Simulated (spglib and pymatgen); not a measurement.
Here is the system:

```xyz
4
Lattice="1.8401 1.0624 6.5659 -1.8401 1.0624 6.5659 0.0000 -2.1247 6.5659" Properties=species:S:1:pos:R:3 pbc="T T T"
Rb     1.8401     1.0624     6.5659
Pr     0.0000     0.0000     9.8489
O      0.0000     0.0000    15.2096
O      0.0000     0.0000     4.4882
```

Task: Find the space group, the conventional cell and the occupied Wyckoff positions.

Result: Trigonal, point group -3m, Pearson symbol hR4; the primitive cell holds 4 atoms. Sites, in one of the equivalent choices of origin:

Space group R-3m, hexagonal axes (No. 166); a = b = 3.6802 Å, c = 19.6978 Å, α = β = 90.00°, γ = 120.00°

| atom | site | symmetry | x | y | z |
|---|---|---|---|---|---|
| Rb | 3a | -3m | 0.0000 | 0.0000 | 0.0000 |
| Pr | 3b | -3m | 0.0000 | 0.0000 | 0.5000 |
| O | 6c | 3m | 0.0000 | 0.0000 | 0.2279 |

Coordinates from mp-1101401 of the Materials Project (computed, not measured). Analysis: spglib and pymatgen, 0.01 Å.
